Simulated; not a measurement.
Species: sum formula BNH, charge 0, multiplicity 2. It need not be the lowest isomer of its formula. SMILES: [B]=N
Geometry from a B3LYP-D3(BJ)/def2-TZVP optimisation:
```xyz
3

B      0.0000     0.0000    -0.8356
N      0.0000     0.0000     0.3981
H      0.0000     0.0000     1.3912
```
Charge 0, spin multiplicity 2.

Quantity: vertical ionisation energy (to the triplet state of charge +1; each state is the SCF solution reached for its spin), in eV. Correlated levels leave the core frozen unless marked. UHF or UKS for open shells. No spin-orbit coupling. Non-relativistic. Basis-set limits of correlation are two-point, X^-3; Hartree-Fock from the larger set.

CCSD(T)/CBS(aug-cc-pVTZ,aug-cc-pVQZ) gives 11.73 eV.

Task: Another calculation gave 11.49 eV. Which level was it?
A. PBE0/def2-TZVPD
B. BHLYP/def2-TZVPD
C. SVWN5/def2-TZVPD
D. PBE/def2-TZVPD

Result: A, PBE0/def2-TZVPD. The others give 12.05 (SVWN5), 11.20 (BHLYP), 11.69 (PBE) eV.
